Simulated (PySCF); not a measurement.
C4H9FO, SMILES C(O)[C@@H](CC)F. The structure is a stationary point at ωB97X-D3(BJ)/def2-SVP. One conformer was computed; it need not be the lowest.

Problem. Give the equilibrium geometry at ωB97X-D3(BJ)/def2-SVP (PySCF confirms it by a frequency run) as Cartesian coordinates in Å. (An estimate is asked for; the answer gives what the named calculation found.)

Solution. Several could match; the one computed here: 
```xyz
15

C     -2.3482     0.2146     0.2959
C     -0.9872     0.4943    -0.3356
C      0.1298    -0.3341     0.2700
F     -0.1182    -1.6849     0.0504
C      1.5058    -0.0225    -0.3139
O      1.8919     1.3109    -0.0749
H     -2.6050    -0.8515     0.2008
H     -3.1422     0.8033    -0.1884
H     -2.3490     0.4668     1.3694
H     -1.0152     0.2832    -1.4188
H     -0.7030     1.5534    -0.2276
H      0.1560    -0.1851     1.3684
H      2.2340    -0.7539     0.0853
H      1.4677    -0.1594    -1.4064
H      2.0846     1.4063     0.8647
```
Charge 0, spin multiplicity 1.
